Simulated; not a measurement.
Run on a (111) slab of SrCl2 (cut from a parent of space group no. 225; 6 atoms in the cell): self-consistent single point.

Method: PBE (plane waves, PAW).

The change in words: vacuum of 8 angstrom (first run: 14 Å); efield.axis: default → 3; efield.dipole_correction: default → true. Reference geometry:
```yaml
crystal:
  lattice:
    - [4.96028, 0.00000, 0.00000]
    - [2.48014, 4.29573, 0.00000]
    - [0.00000, 0.00000, 20.07509]
  atoms:
    - { symbol: Cl, position: [0.00000, 0.00000, 0.34869] }
    - { symbol: Cl, position: [0.66667, 0.66667, 0.44956] }
    - { symbol: Cl, position: [0.33333, 0.33333, 0.55044] }
    - { symbol: Cl, position: [0.00000, 0.00000, 0.65131] }
    - { symbol: Sr, position: [0.33333, 0.33333, 0.39913] }
    - { symbol: Sr, position: [0.66667, 0.66667, 0.60087] }
```

Reference input (self-consistent single point, DFT, PBE, plane waves, default PAW files): basis.ecutwfc = 420 eV; kpoints.mp_grid.grid = 5 5 1; hamiltonian.xc = pbe; hamiltonian.pseudopotentials = {kind: paw} (the program's default PAW files); scf.occupations.method = fermi_dirac; scf.occupations.width = 0.01 eV. This run's input differs from it in these lines:

Input for the program:
```diff
@@ -4,10 +4,10 @@
     - [2.480142, 4.295731, 0.000000]
-    - [0.000000, 0.000000, 20.075087]
+    - [0.000000, 0.000000, 14.075083]
   atoms:
-    - { symbol: Cl, position: [0.000000, 0.000000, 0.348691] }
-    - { symbol: Cl, position: [0.666667, 0.666667, 0.449562] }
-    - { symbol: Cl, position: [0.333333, 0.333333, 0.550438] }
-    - { symbol: Cl, position: [0.000000, 0.000000, 0.651309] }
-    - { symbol: Sr, position: [0.333333, 0.333333, 0.399126] }
-    - { symbol: Sr, position: [0.666667, 0.666667, 0.600874] }
+    - { symbol: Cl, position: [0.000000, 0.000000, 0.284190] }
+    - { symbol: Cl, position: [0.666667, 0.666667, 0.428061] }
+    - { symbol: Cl, position: [0.333333, 0.333333, 0.571939] }
+    - { symbol: Cl, position: [0.000000, 0.000000, 0.715810] }
+    - { symbol: Sr, position: [0.333333, 0.333333, 0.356125] }
+    - { symbol: Sr, position: [0.666667, 0.666667, 0.643875] }
 basis:
@@ -21,2 +21,5 @@
     kind: paw
+efield:
+  axis: 3
+  dipole_correction: true
 scf:
@@ -28,3 +31,2 @@
   eigenvalues: true
-  stress: true
```

Output, abridged:

```
SCF iter   1: F=—  HF=-11420.995324 eV  |F-HF|=—  |Δ(HF+E_count)|=         —  Δρ=4.84e-4  dr2=9.27e-4  ethr=1.77e-3  p=0.000 e·Å  D=6.06e-14 V/Å  ΔV_dip=-0.00 eV  dr2_dipole=1.13e-9  V_vac-E_F(+/−)=4.44/4.44 eV  ⟨swp⟩=13.6  Hψ=1052  notcnv=0
all-band conjugate gradients solve this SCF's bands
efield: sawtooth ramp at fractional position 0.9500 (placed from the atoms, in the widest stretch of the axis that holds none …
   [... lines left out ...]
WARN: efield: at this solve's end the planar-averaged density reaches 7.27e-4 e/Å³ inside the ramp window [0.8790, 0.1210] (bound 1e-5 e/Å³) …
SCF 1 converged in 6 iterations: F = -11420.997944 eV  dr2 = 3.05e-9
Free energy (F): -11420.997944 eV
Internal energy: -11420.997944 eV  (E = F + TS)
E sigma→0 (E₀):  -11420.997944 eV
Fermi energy:    1.235195 eV
Dipole field:    D = -0.000001 V/Å  (p = -0.000002 e·Å, saw-weighted, corrected)
Work function:   Φ+ = withheld (plateau slope 5.7e-2 eV/Å)   Φ− = withheld (plateau slope 3.3e-2 eV/Å)
Levels:          The Fermi level and band energies are counted from a zero that moves with the ramp; work functions are not
Vacuum region:   at the solve's end the planar-averaged density reaches 7.27e-4 e/Å³ inside the ramp window [0.8790, 0.1210] (bound 1e-5 e/Å³)
--- Forces (eV/Å), atoms counted from 1 ---
  atom   1  Cl    -0.00000000     0.00000000    -0.21195459
  atom   2  Cl    -0.00000000    -0.00000000     0.05482871
  atom   3  Cl    -0.00000000     0.00000000    -0.05482650
  atom   4  Cl     0.00000000    -0.00000000     0.21195591
  atom   5  Sr     0.00000000    -0.00000000     0.22616236
  atom   6  Sr    -0.00000000     0.00000000    -0.22616485
```

The run converged in 6 iterations. Against the reference run the free energy is nearly the same (within 1 meV/atom), the largest force stays at 0.226 eV/Å and the gap on the mesh goes from 5.093 to 5.022 eV.

The starting cell has typed, rounded lattice constants, without a prior relaxation at this level. The slab is cut from that crystal, and its faces are unrelaxed. Its lattice was rescaled by up to half a per cent. Spin polarisation is off, though cut faces can carry moments; a gap of a slab can lie between surface states.
